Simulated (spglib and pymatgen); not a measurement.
Film: ErGePd2, Pnma (No. 62), a = 7.2885 Å, b = 7.0704 Å, c = 5.5453 Å, α = β = γ = 90.00°.

Substrate: CaF2, Fm-3m (No. 225), a = b = c = 5.5160 Å, α = β = γ = 90.00°; face (110).

Find a small coincidence cell for low-index faces of ErGePd2 on CaF2 (110), and its misfit.

Several could match; the one computed here: lattice matching after Zur and McGill, cells up to 250 Å², about 3 % in length and 1 % in angle, strain as put on the film; geometry alone, chemistry at the interface ignored.

| film face | film meshes | substrate meshes | area (Å²) | side 1 (Å) | side 2 (Å) | angle (°) | strain 1 (%) | strain 2 (%) |
|---|---|---|---|---|---|---|---|---|
| (100) | 5 | 9 | 193.6 | 5.52 | 35.10 | 90.0 | -0.5 | -0.7 |
| (010) | 6 | 11 | 236.7 | 5.52 | 42.90 | 90.0 | -0.5 | -1.9 |
| (001) | none | – | – | – | – | – | – | – |
| (110) | 3 | 8 | 172.1 | 5.52 | 31.20 | 90.0 | -0.5 | +2.4 |

CaF2: Structure: Materials Project mp-2741, relaxed with DFT.

The structure is the DFT-relaxed one (GGA, GGA+U or r2SCAN) of Materials Project entry mp-20819. By spglib and pymatgen, symprec 0.01 Å.
